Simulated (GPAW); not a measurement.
Consider CsSO3 (R3m).

```cif
data_structure
_symmetry_space_group_name_H-M 'P 1'
_symmetry_Int_Tables_number 1
_cell_length_a 5.0383
_cell_length_b 5.0383
_cell_length_c 5.0383
_cell_angle_alpha 77.329
_cell_angle_beta 77.329
_cell_angle_gamma 77.329
_cell_volume 119.75
loop_
_atom_site_label
_atom_site_type_symbol
_atom_site_fract_x
_atom_site_fract_y
_atom_site_fract_z
_atom_site_occupancy
Cs1 Cs 0.99637 0.99637 0.99637 1
S2 S 0.44234 0.44234 0.44234 1
O3 O 0.53633 0.13943 0.53633 1
O4 O 0.13943 0.53633 0.53633 1
O5 O 0.53633 0.53633 0.13943 1
```

Absorber: atom 2, with 3 O at 1.50 Å (pyramidal, site symmetry 3m). Method: GPAW, LDA, excited-electron core hole (neutral cell), 20-atom cell with 8.1 Å between holes, 3×3×3 k points, dipole transitions, Gaussian full width 0.9 eV up to 4 eV, rising linearly to 3.5 eV at 25 eV.

Q: Where do the maxima of the S K edge fall?

Main maxima up to 24 eV above the zero (height): 5.1 eV (4.82), 11.4 eV (0.84) and 21.1 eV (1.03). A K edge sees empty p states on the absorber. The total-energy difference is 2477.41 eV. One term is added: -16.82 eV, since the hole is spin-paired here and a spin-polarised one costs that much less in the free atom (computed apart). The photon energy is then 2460.59 eV. The functional leaves an error in such absolute values: in the free atom LDA prices this hole 9.1 eV below PBE (computed apart), and PBE is itself good to a few eV.

The S K spectrum (energy from the lowest empty level; intensity scaled to a mean of 1 over the first 20 eV; polarised curves are means over the symmetry-equivalent atoms):

| E (eV) | isotropic | ε ⊥ c | ε ∥ c |
| --- | --- | --- | --- |
| -2.0 | 0.00 | 0.00 | 0.00 |
| -1.5 | 0.00 | 0.00 | 0.00 |
| -1.0 | 0.00 | 0.00 | 0.00 |
| -0.5 | 0.01 | 0.00 | 0.04 |
| 0.0 | 0.05 | 0.01 | 0.12 |
| 0.5 | 0.03 | 0.00 | 0.07 |
| 1.0 | 0.00 | 0.00 | 0.01 |
| 1.5 | 0.00 | 0.00 | 0.00 |
| 2.0 | 0.00 | 0.00 | 0.00 |
| 2.5 | 0.02 | 0.00 | 0.05 |
| 3.0 | 0.35 | 0.00 | 1.05 |
| 3.5 | 1.66 | 0.04 | 4.88 |
| 4.0 | 2.18 | 0.67 | 5.22 |
| 4.5 | 3.07 | 3.61 | 1.99 |
| 5.0 | 4.81 | 6.80 | 0.83 |
| 5.5 | 3.68 | 5.20 | 0.62 |
| 6.0 | 2.34 | 3.28 | 0.46 |
| 6.5 | 2.04 | 2.90 | 0.31 |
| 7.0 | 1.53 | 2.18 | 0.25 |
| 7.5 | 1.06 | 1.47 | 0.22 |
| 8.0 | 0.70 | 0.96 | 0.17 |
| 8.5 | 0.42 | 0.55 | 0.15 |
| 9.0 | 0.32 | 0.37 | 0.20 |
| 9.5 | 0.40 | 0.44 | 0.30 |
| 10.0 | 0.57 | 0.66 | 0.39 |
| 10.5 | 0.73 | 0.87 | 0.44 |
| 11.0 | 0.82 | 0.99 | 0.48 |
| 11.5 | 0.84 | 0.98 | 0.55 |
| 12.0 | 0.78 | 0.86 | 0.62 |
| 12.5 | 0.67 | 0.69 | 0.64 |
| 13.0 | 0.57 | 0.56 | 0.60 |
| 13.5 | 0.52 | 0.52 | 0.52 |
| 14.0 | 0.53 | 0.57 | 0.47 |
| 14.5 | 0.58 | 0.65 | 0.45 |
| 15.0 | 0.64 | 0.73 | 0.46 |
| 15.5 | 0.68 | 0.78 | 0.48 |
| 16.0 | 0.71 | 0.83 | 0.48 |
| 16.5 | 0.74 | 0.88 | 0.47 |
| 17.0 | 0.78 | 0.94 | 0.46 |
| 17.5 | 0.83 | 1.02 | 0.45 |
| 18.0 | 0.88 | 1.09 | 0.46 |
| 18.5 | 0.93 | 1.15 | 0.48 |
| 19.0 | 0.97 | 1.20 | 0.51 |
| 19.5 | 1.00 | 1.22 | 0.55 |
| 20.0 | 1.02 | 1.23 | 0.60 |
| 20.5 | 1.03 | 1.22 | 0.65 |
| 21.0 | 1.03 | 1.21 | 0.69 |
| 21.5 | 1.03 | 1.19 | 0.72 |
| 22.0 | 1.01 | 1.16 | 0.73 |
| 22.5 | 0.98 | 1.10 | 0.73 |
| 23.0 | 0.93 | 1.03 | 0.72 |
| 23.5 | 0.86 | 0.94 | 0.70 |
| 24.0 | 0.79 | 0.85 | 0.68 |
| 24.5 | 0.73 | 0.76 | 0.67 |
| 25.0 | 0.68 | 0.68 | 0.67 |
| 25.5 | 0.64 | 0.62 | 0.67 |
| 26.0 | 0.61 | 0.57 | 0.68 |
| 26.5 | 0.58 | 0.53 | 0.68 |
| 27.0 | 0.55 | 0.49 | 0.67 |
| 27.5 | 0.53 | 0.46 | 0.67 |
| 28.0 | 0.50 | 0.43 | 0.65 |
| 28.5 | 0.48 | 0.41 | 0.64 |
| 29.0 | 0.46 | 0.39 | 0.62 |
| 29.5 | 0.45 | 0.37 | 0.60 |
| 30.0 | 0.43 | 0.36 | 0.58 |
| 30.5 | 0.42 | 0.35 | 0.56 |
| 31.0 | 0.41 | 0.34 | 0.54 |
| 31.5 | 0.40 | 0.33 | 0.52 |
| 32.0 | 0.39 | 0.33 | 0.51 |

The primitive cell holds an odd number of electrons, so a spin-paired run has to come out metallic; that is right for a metal, but some such compounds are magnetic or distorted insulators. The mesh is coarse (0.28 Å⁻¹ between points), so small maxima may be mesh ripples. The structure is a computed Materials Project entry and may be a hypothetical form.

Wall times in the study that this comes from, which may hold more runs than are used here (GPAW, LDA, CsSO3, cutoff 500 eV), all on 4 MPI ranks of Arm Neoverse V2, shared host:

| run | atoms | k-mesh | spectrum's k-mesh | empty bands | core hole | wall time |
| --- | --- | --- | --- | --- | --- | --- |
| SCF | 5 | 5×5×5 | – | – | – | 14 s |
| core-level spectrum | 20 | 2×2×2 | 3×3×3 | 287 | XCH | 10 min |

[Banner, clock and machine lines of the logs are left out without a mark of their own.]

[Logs are printed without paths, hosts, clocks, repeated set-up lines and the standing remarks that a program may print on its own settings, such as how far it seeks lower states.]

[Hosts, paths, dates, database ids (printed as entryN), source tags and the programs' standing remarks are cut or masked in the printed files.]

[Lists of maxima count a maximum above −3 eV only where it reaches 4 % of the highest in the window and stands out from its surroundings by 2 % of it (1.5 % where it reaches 55 %); shoulders and weaker maxima are passed over, and of the rest the first, up to two pre-edge ones and the few strongest are named.]
